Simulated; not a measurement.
A self-consistent single point of FePt (P4/mmm, 2 atoms in the cell) with the unnamed code.

Method of the run: PBE (plane waves, PAW; the unnamed code).

The change in words: lattice scaled by 0.98. Reference geometry:
```xyz
2
Lattice="2.6871 0.0000 0.0000 0.0000 2.6871 0.0000 0.0000 0.0000 3.6813" Properties=species:S:1:pos:R:3 pbc="T T T"
Fe     0.0000     0.0000     0.0000
Pt     1.3435     1.3435     1.8406
```
Moments meant for the start (each program seeds them in its own way; μB, in the order of the atoms Fe Pt): 4.0 1.0.

Reference input (self-consistent single point, DFT, PBE, plane waves, default PAW files): basis.ecutwfc = 30.9 Ry; kpoints.mp_grid.grid = 12 12 9; hamiltonian.xc = pbe; hamiltonian.pseudopotentials = {kind: paw} (the program's default PAW files); magnetization.spin_polarized = true; scf.occupations.method = gaussian; scf.occupations.width = 0.0073 Ry. This run's input differs from it in these lines:

```diff
@@ -2,5 +2,5 @@
   lattice:
-    - [2.687080, 0.000000, 0.000000]
-    - [0.000000, 2.687080, 0.000000]
-    - [0.000000, 0.000000, 3.681300]
+    - [2.633338, 0.000000, 0.000000]
+    - [0.000000, 2.633338, 0.000000]
+    - [0.000000, 0.000000, 3.607674]
   atoms:
```

Output, abridged:

```
SCF iter   1: F=—  HF=-17003.727410 eV  |F-HF|=—  |Δ(HF+E_count)|=         —  Δρ=9.68e-2 (↑9.68e-2 ↓6.66e-2)  dr2=2.42e0  dr2_m=1.07e0  M=3.153 μB ∫|m|=3.200 μB  β_m=0.30  ethr=3.10e-3  ⟨swp⟩=4.8  Hψ=25098  notcnv=0
Mixer restart at iter 1: flushing history
all-band conjugate gradients solve this SCF's bands
preconditioner: auto → none
   [... lines left out ...]
SCF iter  10: F=—  HF=-17003.699316 eV  |F-HF|=—  |Δ(HF+E_count)|=   6.08e-8  Δρ=4.03e-6 (↑3.27e-6 ↓4.03e-6)  dr2=1.15e-8  dr2_m=2.26e-10  M=3.085 μB ∫|m|=3.231 μB  β_m=0.85  ethr=5.83e-10  ⟨swp⟩=2.0  Hψ=9128  notcnv=0  defer=583
SCF iter  11: F=-17003.699316 eV  HF=-17003.699316 eV  |F-HF|=5.17e-10  |Δ(HF+E_count)|=  7.39e-10  Δρ=1.05e-6 (↑5.08e-7 ↓1.05e-6)  dr2=6.09e-10  dr2_m=5.24e-11  M=3.085 μB ∫|m|=3.231 μB  ethr=3.39e-11  ⟨swp⟩=6.8  Hψ=25878  notcnv=0
SCF 1 converged in 11 iterations: F = -17003.699316 eV  dr2 = 6.09e-10
Magnetization: 3.0845 μB (18.5423 up, 15.4577 down)
Absolute magnetization: 3.2323 μB (∫|ρ↑−ρ↓|, with the PAW one-centre terms)
Spin contamination: 0.0753 ħ² per cell (⟨S²⟩ above its minimum at these occupations)
Per-site moments (μB) at R_I (Å): [(2.757937427198597, 1.0694067419521602), (0.37673968221473336, 1.0694067419521602)]
Free energy (F): -17003.699316 eV
Internal energy: -17003.693321 eV  (E = F + TS)
E sigma→0 (E₀):  -17003.696319 eV
Entropy (-TS):   -0.005995 eV (-2.997 meV/atom)
Fermi energy:    23.174321 eV
--- Forces (eV/Å), atoms counted from 1 ---
  atom   1  Fe    -0.00000000     0.00000000     0.00000000
  atom   2  Pt     0.00000000    -0.00000000     0.00000000
--- Stress (GPa, compression-positive) ---
       30.118121       0.000000       0.000000
        0.000000      30.118121       0.000000
        0.000000       0.000000      31.656807
  P = ⅓ Tr σ = 30.6310 GPa (306.310 kbar)
  The stress holds the Pulay correction. Without it, at fixed plane waves, as pw.x and ABINIT print it: P = 30.5277 GPa
```

The run converged in 11 iterations. Against the reference run the free energy goes up by 103 meV/atom, the pressure goes from 12.55 to 30.63 GPa and the size of the net moment goes from 1.61 to 1.54 μB/atom.

The starting cell comes from a database of computed structures (which also holds hypothetical and non-ambient phases and stackings), without a prior relaxation at this level. Its lattice was rescaled by a random factor within 2.5 % of one. For this run, on top of that: lattice scaled by 0.98. The magnetic order is the one reached from the typed start; others were not searched systematically. With a pressure of about 31 GPa the cell is away from its equilibrium volume at this level. The unnamed code's pressure includes its estimate of the finite-basis (Pulay) stress.

Keys are those of the unnamed code.
